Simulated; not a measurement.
DFT, PBE, plane waves, the program's default PAW files: Pb2SeS, atoms displaced (from the phase in space group 166, mp-1219926), 4 atoms. Basis and mesh were picked for this test and aren't claimed converged.

```yaml
cell: 7.44, 7.44, 7.44 Å; 33.6, 33.6, 33.6°
distance_to_the_nearest_atom: 2.96 to 3.00 Å
task: single point
k mesh: 6×6×6
hamiltonian.xc: pbe
kind_of_files: paw
scf.occupations.method: fermi_dirac
scf.occupations.width: 0.05 eV
output.forces: true
binding of workers (--pin): off
k-point pools (--kpoint-pools): 1
memory maximum (--max-ram): 8GiB
accuracy: medium (default)
basis.precision: auto (default)
basis.xc_grid: 2 (default)
scf.eigensolver.kind: auto (default)
scf.mixing.algorithm: auto (default)
scf.mixing.preconditioner: auto (default)
scf.convergence.dr2_threshold: 1.12166e-07 (default)
scf.lower_state_search: light (default)
k-points after symmetry: 112
bands_at_the_start: 29
electrons: 50
plane waves at Γ: 2171
cutoff (eV): 420
FFT grid: 30×30×50
symmetry_operations: 1
```

One run each. The counts of a restarted run leave out the earlier run.

All on 4 threads. Base settings, kept where nothing else is said: earlier_run = none (default) (scf.initial_density.chi_scale, scf.initial_density.normalization, checkpoint.read, checkpoint.density_extrapolation, kpoints.initial_grid not set). The settings tried:
- checkpoint.read = first.ck, earlier_run = first_atom_moved_ang=0.03 orbitals_saved=false
- checkpoint.read = first.ck, earlier_run = first_atom_moved_ang=0.1 orbitals_saved=false, checkpoint.density_extrapolation = follow_atoms
- checkpoint.read = first.ck, earlier_run = first_atom_moved_ang=0 orbitals_saved=false scf.convergence.dr2_threshold=0.001
- checkpoint.read = first.ck, earlier_run = first_atom_moved_ang=0 orbitals_saved=false kpoints.mp_grid.grid=3×3×3
- checkpoint.read = first.ck, earlier_run = first_atom_moved_ang=0 orbitals_saved=false hamiltonian.xc=lda
- checkpoint.read = first.ck, earlier_run = first_atom_moved_ang=0.1 orbitals_saved=false, checkpoint.density_extrapolation = none
- checkpoint.read = first.ck, earlier_run = first_atom_moved_ang=0.3 orbitals_saved=false
- kpoints.initial_grid = auto
- scf.initial_density.chi_scale = 0.1
- checkpoint.read = first.ck, earlier_run = first_atom_moved_ang=0.03 orbitals_saved=true, checkpoint.density_extrapolation = none
- checkpoint.read = first.ck, earlier_run = first_atom_moved_ang=0.1 orbitals_saved=false
- scf.initial_density.chi_scale = 0, scf.initial_density.normalization = cell
- the base settings
- checkpoint.read = first.ck, earlier_run = first_atom_moved_ang=0 orbitals_saved=true scf.convergence.dr2_threshold=0.001

Q: Which settings need the fewest SCF iterations (all cycles of the run, searches included), which the most, and do any fail to converge?

A: Fewest SCF iterations (all cycles of the run, searches included): checkpoint.read = first.ck, earlier_run = first_atom_moved_ang=0 orbitals_saved=false scf.convergence.dr2_threshold=0.001 (2); checkpoint.read = first.ck, earlier_run = first_atom_moved_ang=0 orbitals_saved=true scf.convergence.dr2_threshold=0.001 (2). Most among those that reach the base run's result: kpoints.initial_grid = auto (12); scf.initial_density.chi_scale = 0, scf.initial_density.normalization = cell (9); scf.initial_density.chi_scale = 0.1 (9). All converged.

```tsv
setting	SCF iterations (all cycles of the run, searches included)	applications of H to a band	end
checkpoint.read = first.ck, earlier_run = first_atom_moved_ang=0 orbitals_saved=false scf.convergence.dr2_threshold=0.001	2	37330	converged
checkpoint.read = first.ck, earlier_run = first_atom_moved_ang=0 orbitals_saved=true scf.convergence.dr2_threshold=0.001	2	25622	converged
the base settings	6	50109	converged
checkpoint.read = first.ck, earlier_run = first_atom_moved_ang=0.03 orbitals_saved=false	6	58241	converged
checkpoint.read = first.ck, earlier_run = first_atom_moved_ang=0 orbitals_saved=false kpoints.mp_grid.grid=3×3×3	6	55263	converged
checkpoint.read = first.ck, earlier_run = first_atom_moved_ang=0.1 orbitals_saved=false	7	56537	converged
checkpoint.read = first.ck, earlier_run = first_atom_moved_ang=0.03 orbitals_saved=true, checkpoint.density_extrapolation = none	7	56073	converged
checkpoint.read = first.ck, earlier_run = first_atom_moved_ang=0.1 orbitals_saved=false, checkpoint.density_extrapolation = follow_atoms	7	56537	converged
checkpoint.read = first.ck, earlier_run = first_atom_moved_ang=0 orbitals_saved=false hamiltonian.xc=lda	7	58473	converged
checkpoint.read = first.ck, earlier_run = first_atom_moved_ang=0.3 orbitals_saved=false	8	63686	converged
checkpoint.read = first.ck, earlier_run = first_atom_moved_ang=0.1 orbitals_saved=false, checkpoint.density_extrapolation = none	8	59530	converged
scf.initial_density.chi_scale = 0.1	9	64539	converged
scf.initial_density.chi_scale = 0, scf.initial_density.normalization = cell	9	66475	converged
kpoints.initial_grid = auto	12	61381	converged
```

Keys are those of the program.
